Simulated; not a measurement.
System: C4H10N, net charge 0, doublet state. It need not be the lowest isomer of its formula. SMILES: CC(C)C[NH]
Structure (B3LYP-D3(BJ)/def2-TZVP minimum search):
```xyz
15

C     -0.4741     1.3989    -0.5280
C     -0.3860    -0.1168    -0.3637
C     -1.6986    -0.7032     0.1524
C      0.7724    -0.4973     0.5582
N      2.0499    -0.1033     0.0353
H      0.4730     1.8054    -0.8833
H     -0.7121     1.8767     0.4275
H     -1.2551     1.6720    -1.2400
H     -0.1676    -0.5559    -1.3430
H     -1.6484    -1.7916     0.2341
H     -2.5265    -0.4556    -0.5142
H     -1.9413    -0.3047     1.1417
H      0.7706    -1.5865     0.7367
H      0.6151    -0.0514     1.5568
H      2.7601    -0.3746     0.7229
```
Charge 0, spin multiplicity 2.

Atomisation energy built up term by term with the program (kcal/mol; UHF references for open shells; valence terms freeze the core; atomic spin-orbit terms are left out). Basis-set limits of correlation are two-point, X^-3; Hartree-Fock from the larger set.

```
term                                          basis  kcal/mol
-----------------------  --------------------------  --------
Hartree-Fock                                cc-pVQZ   1013.71
CCSD correlation               CBS(cc-pVTZ,cc-pVQZ)       ___
(T)                            CBS(cc-pVTZ,cc-pVQZ)       ___
core correlation                          cc-pwCVTZ      4.97
scalar relativity (X2C)  cc-pVTZ-DK against cc-pVTZ     -0.93
sum: De                                                   ___
```

Question: Complete the blanks.

Answer: 
- CCSD correlation, kcal/mol: 327.21
- (T), kcal/mol: 18.04
- sum: De, kcal/mol: 1363.0
